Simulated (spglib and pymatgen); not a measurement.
Space group C2/m (No. 12); a = 14.761 Å, b = 3.472 Å, c = 9.321 Å, α = 90.00°, β = 107.21°, γ = 90.00°

| atom | site | symmetry | x | y | z |
|---|---|---|---|---|---|
| Ge | 4i | m | 0.0841 | 0.0000 | 0.3007 |
| Pd | 4i | m | 0.3900 | 0.0000 | 0.0292 |
| S | 4i | m | 0.3725 | 0.0000 | 0.5436 |
| S | 4i | m | 0.1711 | 0.0000 | 0.1405 |
| S | 4i | m | 0.0739 | 0.0000 | 0.7950 |

Question: Do the factor-group analysis of the Γ-point phonons.

Answer: Point group 2/m, 10 atoms in the primitive cell, 30 modes. Γ = 10Ag + 5Bg + 5Au + 10Bu. Acoustic: Au + 2Bu. IR active: 4Au + 8Bu. Raman active: 10Ag + 5Bg. Silent: none. (Labels as in phonopy's character tables, standard setting.)

The structure is the DFT-relaxed one (GGA, GGA+U or r2SCAN) of Materials Project entry mp-541785. By spglib and pymatgen, symprec 0.01 Å.
